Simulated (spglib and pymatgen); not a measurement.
Data:

```
CELL_PARAMETERS angstrom
      7.74702     0.00000     0.00000
      0.00000     4.80411     0.00000
      0.00000     0.00000     8.51011
ATOMIC_POSITIONS crystal
  Sr 0.97617 0.75000 0.31553
  Sr 0.02383 0.25000 0.68447
  Sr 0.52383 0.25000 0.81553
  Sr 0.47617 0.75000 0.18447
  In 0.34299 0.75000 0.56741
  In 0.65701 0.25000 0.43259
  In 0.15701 0.25000 0.06741
  In 0.84299 0.75000 0.93259
  Au 0.78546 0.25000 0.11419
  Au 0.21454 0.75000 0.88581
  Au 0.71454 0.75000 0.61419
  Au 0.28546 0.25000 0.38581
```

Task: What is the symmetry of this crystal? Give space group, standard cell and sites.

Result: Orthorhombic, point group mmm, Pearson symbol oP12; the primitive cell holds 12 atoms. Sites, in one of the equivalent choices of origin:

Space group Pnma (No. 62); a = 7.7470 Å, b = 4.8041 Å, c = 8.5101 Å, α = β = γ = 90.00°

```csv
atom,site,symmetry,x,y,z
Sr,4c,.m.,0.0238,0.2500,0.6845
In,4c,.m.,0.1570,0.2500,0.0674
Au,4c,.m.,0.2855,0.2500,0.3858
```

The structure is the DFT-relaxed one (GGA, GGA+U or r2SCAN) of Materials Project entry mp-22529. By spglib and pymatgen, symprec 0.01 Å.
